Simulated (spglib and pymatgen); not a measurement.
## Sr28In11 in Imm2

Space group Imm2 (No. 44); a = 5.837 Å, b = 67.251 Å, c = 8.226 Å, α = β = γ = 90.00°

| atom | site | symmetry | x | y | z |
|---|---|---|---|---|---|
| Sr | 4d | m.. | 0.0000 | 0.1762 | 0.1693 |
| Sr | 4d | m.. | 0.0000 | 0.2376 | 0.2524 |
| Sr | 4d | m.. | 0.0000 | 0.2243 | 0.7858 |
| Sr | 4d | m.. | 0.0000 | 0.1370 | 0.7898 |
| Sr | 4d | m.. | 0.0000 | 0.4040 | 0.3406 |
| Sr | 4d | m.. | 0.5000 | 0.1468 | 0.4691 |
| Sr | 4d | m.. | 0.5000 | 0.2062 | 0.4317 |
| Sr | 4d | m.. | 0.0000 | 0.0438 | 0.3786 |
| Sr | 4d | m.. | 0.5000 | 0.0831 | 0.3665 |
| Sr | 4d | m.. | 0.0000 | 0.3180 | 0.3537 |
| Sr | 4d | m.. | 0.0000 | 0.0596 | 0.9256 |
| Sr | 4d | m.. | 0.0000 | 0.1173 | 0.2291 |
| Sr | 2b | mm2 | 0.5000 | 0.0000 | 0.3125 |
| Sr | 2a | mm2 | 0.0000 | 0.0000 | 0.9977 |
| Sr | 4d | m.. | 0.0000 | 0.4700 | 0.2119 |
| In | 4d | m.. | 0.0000 | 0.0909 | 0.5929 |
| In | 2a | mm2 | 0.0000 | 0.0000 | 0.5893 |
| In | 4d | m.. | 0.5000 | 0.2266 | 0.0480 |
| In | 4d | m.. | 0.5000 | 0.1392 | 0.0637 |
| In | 4d | m.. | 0.0000 | 0.1800 | 0.5774 |
| In | 4d | m.. | 0.5000 | 0.0430 | 0.1092 |

### Question
Do the factor-group analysis of the Γ-point phonons.

### Answer
Point group mm2, 39 atoms in the primitive cell, 117 modes. Γ = 39A1 + 18A2 + 21B1 + 39B2. Acoustic: A1 + B1 + B2. IR active: 38A1 + 20B1 + 38B2. Raman active: 38A1 + 18A2 + 20B1 + 38B2. Silent: none. (Labels as in phonopy's character tables, standard setting.)

### Question
Can this crystal be polar, piezoelectric or chiral, and how many independent tensor components has it?

### Answer
```
Item                                                                                   Result
------------------------  -------------------------------------------------------------------
Point group                                                                               mm2
Centre of inversion                                                                        no
Chiral (Sohncke) group                                                                     no
Spontaneous polarisation                                                allowed, components z
Dielectric tensor                                       3 independent; non-zero ε11, ε22, ε33
Piezoelectric tensor                          5 independent; non-zero d15, d24, d31, d32, d33
Elastic tensor            9 independent; non-zero C11, C12, C13, C22, C23, C33, C44, C55, C66
```

(Cartesian frame: a along x, b in the xy plane; Voigt indices.)

The structure is the DFT-relaxed one (GGA, GGA+U or r2SCAN) of Materials Project entry mp-705522. By spglib and pymatgen, symprec 0.01 Å.
